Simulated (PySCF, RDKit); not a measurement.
Conformational energy of SMILES O=CCC#N. Scanned: dihedral C2–C3–C4–O5; all other coordinates were relaxed at GFN2-xTB. Points at φ and −φ are mirror images. Heavy atoms are numbered in the order of the SMILES N#CCC=O, hydrogens after them in the order of the atoms that carry them; the mirror image has the same energies with the sign of each dihedral reversed.

Computed with: RKS-B3LYP/6-31G* = restricted B3LYP/6-31G*, spherical d // GFN2-xTB (PySCF); RHF/6-31G* = restricted Hartree-Fock/6-31G*, spherical d // GFN2-xTB (PySCF 2.14.0); UFF // GFN2-xTB (RDKit).

Energies in kcal/mol, each method relative to its own lowest point.

```
φ / °  RKS-B3LYP/6-31G*  RHF/6-31G*  UFF
-----  ----------------  ----------  ---
-160                0.0         0.0  0.8
-140                0.0         0.0  1.0
-120                0.5         0.5  0.6
-100                1.3         1.5  0.7
-80                 2.3         2.5  0.5
-60                 2.5         2.7  0.0
-40                 1.8         2.0  1.5
-20                 0.8         1.0  2.9
0                   0.4         0.5  3.2
20                  0.8         1.0  2.9
40                  1.8         2.0  1.5
60                  2.5         2.7  0.0
80                  2.3         2.5  0.5
100                 1.3         1.5  0.7
120                 0.5         0.5  0.6
140                 0.0         0.0  1.0
160                 0.0         0.0  0.8
180                 0.1         0.1  0.1
```
